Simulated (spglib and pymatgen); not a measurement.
KZn$_{2}$CdB$_{2}$O$_{6}$F structure problem

A powder of KZn₂CdB₂O₆F is trigonal.

Simulated powder pattern, Cu Kα, λ = 1.54184 Å (kinematic, ideal powder, no thermal factors, no anomalous dispersion; the 18 strongest lines at most, above 1 %, up to 2θ = 90°):

```tsv
2θ (°)	I/Imax (%)
11.48	42
20.13	8.5
20.95	30
23.24	18
30.81	100
35.25	57
37.19	9.7
40.64	13
41.36	10
44.72	7.0
47.17	9.2
47.51	26
55.44	7.7
60.23	24
60.52	23
63.26	16
82.54	9.3
82.79	10
```

Task: Assign Miller indices and find the cell.

Result: Centring P, a = 5.0925 Å, b = 5.0925 Å, c = 15.4132 Å, α = 90.00°, β = 90.00°, γ = 120.00°. Lines: 11.48° (0002), 20.13° (1 0 -1 0), 20.95° (1 0 -1 1), 23.24° (1 0 -1 2), 30.81° (1 0 -1 4), 35.25° (1 1 -2 0), 37.19° (1 1 -2 2)+(2 -1 -1 2), 40.64° (1 0 -1 6), 41.36° (2 0 -2 1), 44.72° (2 0 -2 3), 47.17° (0008), 47.51° (2 0 -2 4), 55.44° (2 1 -3 1)+(3 -1 -2 1), 60.23° (2 -1 -1 8)+(1 1 -2 8), 60.52° (3 -1 -2 4)+(2 1 -3 4), 63.26° (3 0 -3 0), 82.54° (3 0 -3 8), 82.79° (4 -1 -3 4)+(3 1 -4 4). The structure behind the pattern has space group P-31c (No. 163); the lines alone need not fix it.

Structure: Materials Project mp-1192840, relaxed with DFT. (spglib and pymatgen; tolerance 0.01 Å.)
